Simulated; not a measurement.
Worked example: relaxation of cell and atoms of CdS (P6_3mc, 4 atoms in the cell).

Method of the run: PBEsol, default PAW files made with PBE (plane waves).

The change in words: atoms on their sites; basis.ecutwfc: 30.9 Ry → 15.4 Ry; relax: default → cell and atoms. Reference geometry:
```yaml
crystal:
  lattice:
    - [2.07621, -3.59610, 0.00000]
    - [2.07621, 3.59610, 0.00000]
    - [0.00000, 0.00000, 6.74016]
  atoms:
    - { symbol: Cd, position: [0.66667, 0.33333, 0.50742] }
    - { symbol: Cd, position: [0.33333, 0.66667, 0.00000] }
    - { symbol: S, position: [0.66667, 0.33333, 0.87700] }
    - { symbol: S, position: [0.33333, 0.66667, 0.37700] }
```

Reference input (self-consistent single point, DFT, PBEsol, plane waves, default PAW files made with PBE): basis.ecutwfc = 30.9 Ry; kpoints.mp_grid.grid = 7 7 4; hamiltonian.xc = pbesol; hamiltonian.pseudopotentials = {kind: paw} (the program's default PAW files); scf.occupations.method = fermi_dirac; scf.occupations.width = 0.0015 Ry. This run's input differs from it in these lines:

Input for the program:
```diff
@@ -6,8 +6,8 @@
   atoms:
-    - { symbol: Cd, position: [0.66666700, 0.33333300, 0.50741800] }
-    - { symbol: Cd, position: [0.33333300, 0.66666700, 0.00000000] }
-    - { symbol: S, position: [0.66666700, 0.33333300, 0.87700000] }
-    - { symbol: S, position: [0.33333300, 0.66666700, 0.37700000] }
+    - { symbol: Cd, position: [0.66666667, 0.33333333, 0.50000000] }
+    - { symbol: Cd, position: [0.33333333, 0.66666667, 0.00000000] }
+    - { symbol: S, position: [0.66666667, 0.33333333, 0.87700000] }
+    - { symbol: S, position: [0.33333333, 0.66666667, 0.37700000] }
 basis:
-  ecutwfc: 30.9 Ry
+  ecutwfc: 15.4 Ry
 kpoints:
@@ -23,2 +23,4 @@
     width: 0.0015 Ry
+relax:
+  cell: {}
 output:
```

The program printed (abridged):

```
   [... SCF lines of the steps left out ...]
relax step   1: F+E_penalty+E_count = -18122.37968941 eV  Δ(F+E_penalty+E_count) = +0.000e0 eV  max|allowed force component| = 1.182e-2 eV/Å  Δτ_max = 0.0000 Å  P = -1.097 GPa  Ω = 100.648 Å³  (7 SCF iters, dr2 threshold 1.00e-7 eV, accepted)
relax step   2: F+E_penalty+E_count = -18124.22602937 eV  Δ(F+E_penalty+E_count) = -1.846e0 eV  max|allowed force component| = 1.162e-2 eV/Å  Δτ_max = 0.0028 Å  P = +13.635 GPa  Ω = 98.715 Å³  energy of the carried Pulay correction = +1.926e0 eV  (6 [...]
   [... lines left out ...]
relax step 120: F+E_penalty+E_count = -18122.25412411 eV  Δ(F+E_penalty+E_count) = -2.683e-2 eV  max|allowed force component| = 2.120e-4 eV/Å  Δτ_max = 0.0002 Å  P = -0.000 GPa  Ω = 97.943 Å³  energy of the carried Pulay correction = +2.681e-2 eV  [...]
relax step 121: F+E_penalty+E_count = -18122.20854059 eV  Δ(F+E_penalty+E_count) = +4.558e-2 eV  max|allowed force component| = 5.356e-4 eV/Å  Δτ_max = 0.0000 Å  P = -0.166 GPa  Ω = 97.943 Å³  stress off target by 2.36e-1 GPa  SCF on the basis [...]
basis re-selected at this cell: Δ(F+E_penalty+E_count) = +4.558e-2 eV, ΔP = -0.166 GPa vs the last step
   [... lines left out ...]
Free energy (F): -18122.208541 eV
Fermi energy:    7.538136 eV
Error: variable-cell relaxation did not converge after 121 `relax_step` rows, as none of its last 44 fresh-basis SCF(s) at a relaxed cell met both thresholds with a finite energy. The last misses `relax.cell.stress_tol`: largest allowed force component 5.36e-4 eV/Å (`relax.f_tol` 1.00e-2 eV/Å), stress off the target on the free part of the cell 2.36e-1 GPa (`relax.cell.stress_tol` 5.00e-2 GPa), F+E_penalty+E_count -18122.20854059 eV. The closest is row 62, whose structure comes with this error. Larger ratio of force or stress to its threshold at each such SCF whose figures are numbers: 20.698, 16.250, 13.395, 13.161, 14.038, 14.397, 14.186, 8.435, 6.029, 4.419, 4.690, 4.272, [...]
   [... lines left out ...]
to start a new deck from the relaxed geometry:
  cell:  # Å, volume = 98.6331 Å³
    - [2.0611262852327243, -3.569975446838781, 8.573093031888381e-19]
    - [2.0611262852327243, 3.569975446838781, -8.573093031890361e-19]
    - [-3.96089360583457e-31, -1.6068518950179848e-18, 6.702287817955234]
  atoms:
    - { symbol: Cd, position: [0.6666666666666666, 0.33333333333333337, 0.5000187961806309] }
    - { symbol: Cd, position: [0.33333333333333337, 0.6666666666666666, 1.879618063094227e-5] }
    - { symbol: S, position: [0.6666666666666666, 0.33333333333333337, 0.8769812038193688] }
    - { symbol: S, position: [0.33333333333333337, 0.6666666666666666, 0.376981203819369] }
```

The relaxation ended unconverged. 

The starting cell has typed, rounded lattice constants, without a prior relaxation at this level. Its lattice was rescaled by up to half a per cent. The cutoff lies below the one recommended for these files.

Cost on one core of a shared machine: roughly 2 min.
